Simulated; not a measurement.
A geometry optimisation was started from the structure below. Al(Me)3(OH2), reference geometry (rough xTB geometry).

```xyz
16

Al     0.1088    -0.1206    -0.0984
C      1.1020     1.3910    -0.9775
H      1.8273     1.0085    -1.7003
H      1.6862     2.0006    -0.2787
H      0.4683     2.0876    -1.5372
C      1.0916    -1.1117     1.3494
H      1.4928    -0.4709     2.1423
H      1.9532    -1.6488     0.9446
H      0.4781    -1.8673     1.8487
C     -1.3428    -1.0517    -1.1314
H     -1.9339    -0.3812    -1.7658
H     -2.0575    -1.5998    -0.5093
H     -0.9212    -1.7966    -1.8108
O     -1.1110     0.9358     1.0212
H     -2.0600     1.0075     0.8939
H     -0.7818     1.6177     1.6091
```
Charge 0, spin multiplicity 1.

### Question
Does this structure survive relaxation with B3LYP (VWN5)/def2-TZVP, restricted as run, and what comes out?

### Answer
After 30 energy evaluations the energy has fallen by 2.14 kcal/mol and the intended bonds are there, in a shape that is four-coordinate with largest angles of 118° and 118°. The end point (Cs): minimum.

Final geometry:
```xyz
16

Al     0.1323    -0.1264    -0.0406
C      1.0837     1.3965    -0.8899
H      1.8539     1.0326    -1.5795
H      1.6091     2.0321    -0.1669
H      0.4289     2.0453    -1.4832
C      1.1169    -1.1987     1.2941
H      1.6889    -0.5790     1.9925
H      1.8376    -1.8666     0.8084
H      0.4563    -1.8357     1.8915
C     -1.2961    -1.0298    -1.0842
H     -1.9101    -0.3396    -1.6743
H     -1.9752    -1.6224    -0.4594
H     -0.8609    -1.7355    -1.8009
O     -1.1289     1.0147     1.1594
H     -2.0628     0.8496     0.9742
H     -0.9737     1.9631     1.0588
```

Bonds are judged by distance (1.2 times the sum of covalent radii, 1.32 for bridging hydrogen, 1.5 where pieces are held stiffly; atoms across a flat four-ring of two O, N, S or halogen bridges, and doubly bridged s-block atoms, are not joined).
